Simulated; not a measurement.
Potential energy curve for Al2, triplet.

- CASSCF(6,8)/cc-pVTZ

The active space was taken from AVAS on the full valence shells. The lowest solution found at each distance is kept, so the active orbitals can change their character along the curve. Natural occupation numbers of the active orbitals:

| R / Å | occupations |
|---|---|
| 2.59 | 1.95 1.88 1.00 0.98 0.06 0.05 0.05 0.03 |
| 2.63 | 1.95 1.88 1.00 0.98 0.06 0.05 0.05 0.03 |
| 2.73 | 1.95 1.88 1.00 0.98 0.06 0.05 0.05 0.03 |
| 2.81 | 1.95 1.88 1.00 0.98 0.06 0.05 0.05 0.03 |
| 2.92 | 1.95 1.88 0.99 0.98 0.05 0.05 0.05 0.04 |
| 3.04 | 1.94 1.89 0.99 0.98 0.06 0.05 0.05 0.04 |
| 3.16 | 1.94 1.89 0.98 0.97 0.06 0.05 0.05 0.05 |
| 3.39 | 1.94 1.90 0.97 0.96 0.07 0.06 0.05 0.05 |
| 3.67 | 1.93 1.90 0.95 0.94 0.09 0.09 0.05 0.05 |
| 4.16 | 1.93 1.91 0.88 0.88 0.16 0.16 0.05 0.05 |
| 4.51 | 1.92 1.91 0.81 0.81 0.22 0.22 0.05 0.05 |

The scan ran from 2.17 to 8.29 Å; beyond the distances shown full CI changes its symmetry label.
